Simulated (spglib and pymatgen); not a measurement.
Space group Pmmn, origin choice 1 (No. 59); a = 4.2442 Å, b = 5.2573 Å, c = 4.4888 Å, α = β = γ = 90.00°

```json
[
 {"atom": "Ni", "site": "2b", "symmetry": "mm2", "x": "0.5000", "y": "0.0000", "z": "0.3160"},
 {"atom": "Ni", "site": "4e", "symmetry": "m..", "x": "0.0000", "y": "0.2506", "z": "0.1717"},
 {"atom": "Sb", "site": "2a", "symmetry": "mm2", "x": "0.0000", "y": "0.0000", "z": "0.6780"}
]
```

Problem. Do the factor-group analysis of the Γ-point phonons.

Solution. Point group mmm, 8 atoms in the primitive cell, 24 modes. Γ = 4Ag + B1g + 3B2g + 4B3g + Au + 4B1u + 4B2u + 3B3u. Acoustic: B1u + B2u + B3u. IR active: 3B1u + 3B2u + 2B3u. Raman active: 4Ag + B1g + 3B2g + 4B3g. Silent: Au. (Labels as in phonopy's character tables, standard setting.)

Coordinates from mp-672371 of the Materials Project (computed, not measured). (spglib and pymatgen; tolerance 0.01 Å.)
